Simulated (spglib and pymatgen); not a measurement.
## CaCuF$_{5}$ in P2₁/c

```cif
data_Ca4Cu4F20
_chemical_formula_sum 'Ca4 Cu4 F20'
_space_group_name_H-M_alt 'P21/c'
_space_group_IT_number 14
_space_group_name_Hall '-P 2ybc'
_cell_length_a 5.39310
_cell_length_b 10.03020
_cell_length_c 7.42388
_cell_angle_alpha 90.000
_cell_angle_beta 109.706
_cell_angle_gamma 90.000
loop_
_atom_site_label
_atom_site_type_symbol
_atom_site_symmetry_multiplicity
_atom_site_Wyckoff_symbol
_atom_site_fract_x
_atom_site_fract_y
_atom_site_fract_z
_atom_site_occupancy
Ca1 Ca 4 e 0.53195 0.02117 0.25613 1
Cu1 Cu 4 e 0.88847 0.25387 0.09912 1
F1 F 4 e 0.60013 0.37544 0.05504 1
F2 F 4 e 0.64414 0.11365 0.00303 1
F3 F 4 e 0.10821 0.39662 0.19508 1
F4 F 4 e 0.16776 0.14049 0.13341 1
F5 F 4 e 0.14009 0.69721 0.15876 1
```

Question: Decompose the zone-centre vibrations into irreducible representations and say which are IR or Raman active.

Answer: Point group 2/m, 28 atoms in the primitive cell, 84 modes. Γ = 21Ag + 21Bg + 21Au + 21Bu. Acoustic: Au + 2Bu. IR active: 20Au + 19Bu. Raman active: 21Ag + 21Bg. Silent: none. (Labels as in phonopy's character tables, standard setting.)

Question: State what symmetry allows for the dielectric, piezoelectric and elastic tensors.

Answer: Point group: 2/m
Centre of inversion: yes
Chiral (Sohncke) group: no
Spontaneous polarisation: forbidden
Dielectric tensor: 4 independent; non-zero ε11, ε22, ε33, ε13
Piezoelectric tensor: all zero
Elastic tensor: 13 independent; non-zero C11, C12, C13, C15, C22, C23, C25, C33, C35, C44, C46, C55, C66

(Cartesian frame: b along y, a along x; Voigt indices.)

Coordinates from mp-1337320 of the Materials Project (computed, not measured). By spglib and pymatgen, symprec 0.01 Å.
